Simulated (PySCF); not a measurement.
Gas-phase reaction: SiCl2F2 ⇌ SiCl2 + F2

Computed with PySCF (xtb for GFN2) and rigid-rotor harmonic-oscillator thermochemistry at 1 bar. † marks an energy on the PBE0/def2-TZVP geometry and frequencies; other levels use their own. MP2 and CCSD(T) freeze the core. 6-31G* has spherical d functions here. All species are closed-shell singlets. B3LYP is the form with VWN-RPA correlation. MP2 isn't extrapolated to the basis-set limit; its ΔH°(298 K) is 956.8 kJ in def2-SVP and 1004.8 kJ in def2-TZVPP. CCSD(T) isn't extrapolated to the basis-set limit; its ΔH°(298 K) is 901.4 kJ in def2-SVP and 955.7 kJ in def2-TZVPP. The harmonic model lacks anharmonicity and excited electronic states, which grow with temperature; levels with a mode under 35 cm⁻¹ are left out.

ΔH° and ΔS° at 298 K: B3LYP/6-31G* 895 kJ, 162 J/K; B3LYP/def2-TZVP† 924 kJ, 161 J/K; CCSD(T)/def2-TZVPP† 956 kJ, 161 J/K; GFN2-xTB 766 kJ, 153 J/K; M06-2X/def2-TZVP† 976 kJ, 161 J/K; MP2/def2-SVP† 957 kJ, 161 J/K.

Q: With the heat capacities included, give log10 K (1 bar) at 500, 1000, 1600, 1800, 2000 K from B3LYP/6-31G*, B3LYP/def2-TZVP†, CCSD(T)/def2-TZVPP†, GFN2-xTB, M06-2X/def2-TZVP†, MP2/def2-SVP†.

A: 
```
T (K)  B3LYP/6-31G*  B3LYP/def2-TZVP†  CCSD(T)/def2-TZVPP†  GFN2-xTB  M06-2X/def2-TZVP†  MP2/def2-SVP†
-----  ------------  ----------------  -------------------  --------  -----------------  -------------
500           -85.0             -88.1                -91.5     -72.0              -93.6          -91.6
1000          -38.4             -40.0                -41.7     -32.1              -42.7          -41.7
1600          -21.1             -22.1                -23.1     -17.3              -23.8          -23.2
1800          -17.9             -18.8                -19.7     -14.6              -20.3          -19.7
2000          -15.3             -16.1                -17.0     -12.4              -17.5          -17.0
```
